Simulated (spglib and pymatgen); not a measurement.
Space group I4/mmm (No. 139); a = 4.9898 Å, b = 4.9898 Å, c = 16.2104 Å, α = 90.00°, β = 90.00°, γ = 90.00°

```json
[
 {"atom": "Rb", "site": "4e", "symmetry": "4mm", "x": "0.0000", "y": "0.0000", "z": "0.3570"},
 {"atom": "Mg", "site": "2a", "symmetry": "4/mmm", "x": "0.0000", "y": "0.0000", "z": "0.0000"},
 {"atom": "Cl", "site": "4e", "symmetry": "4mm", "x": "0.0000", "y": "0.0000", "z": "0.1549"},
 {"atom": "Cl", "site": "4c", "symmetry": "mmm.", "x": "0.0000", "y": "0.5000", "z": "0.0000"}
]
```

### Question
Decompose the zone-centre vibrations into irreducible representations and say which are IR or Raman active.

### Answer
Point group 4/mmm, 7 atoms in the primitive cell, 21 modes. Γ = 2A1g + 2Eg + 4A2u + B2u + 5Eu. Acoustic: A2u + Eu. IR active: 3A2u + 4Eu. Raman active: 2A1g + 2Eg. Silent: B2u. (Labels as in phonopy's character tables, standard setting.)

Coordinates from mp-1025227 of the Materials Project (computed, not measured). (spglib and pymatgen; tolerance 0.01 Å.)
